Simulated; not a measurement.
H5BSi2, SMILES `B1[SiH2][SiH2]1` (charge 0, multiplicity 1).

All values below come from PBE0/cc-pVTZ // PBE0-D3(BJ)/def2-TZVP run with an electronic-structure code.

Input for the program:
```yaml
crystal:
  periodic: [false, false, false]
  atoms:
    - { symbol: B, position_ang: [-0.103308, 1.194715, -0.079704] }
    - { symbol: Si, position_ang: [1.29848, -0.00735, 0.262656] }
    - { symbol: Si, position_ang: [-1.300794, -0.251346, -0.053119] }
    - { symbol: H, position_ang: [-0.084008, 2.062919, -0.892941] }
    - { symbol: H, position_ang: [1.244783, -1.062516, 1.303733] }
    - { symbol: H, position_ang: [2.593079, -0.084324, -0.466855] }
    - { symbol: H, position_ang: [-1.299761, -1.302731, 0.993071] }
    - { symbol: H, position_ang: [-2.348472, -0.549366, -1.066843] }
basis:
  gaussian: { orbitals: cc-pVTZ }
hamiltonian:
  xc: pbe0
```

Output:

```
Functional definition: PBE0
1080 factors; their error is unknown
mean field evaluation 1: about -16499.4444 eV, gradient 3.6e1 eV
mean field evaluation 2: about -16495.0107 eV, gradient 4.6e1 eV
mean field evaluation 4: about -16503.6698 eV, gradient 9.6e-1 eV
mean field evaluation 8: about -16503.7349 eV, gradient 3.5e-2 eV
mean field -16503.73485527 eV, -606.5010692979 hartree, gradient 5.8e-5 eV, S^2 0.000000; 0 other end points of the search recorded, 0 dependent functions left out
reference -16503.73488622 eV, -606.5010704354 hartree; 19, 19 occupied and 149, 149 virtual orbitals, 1080 factors
Total energy: -16503.73488622 eV, -606.5010704354 hartree
```
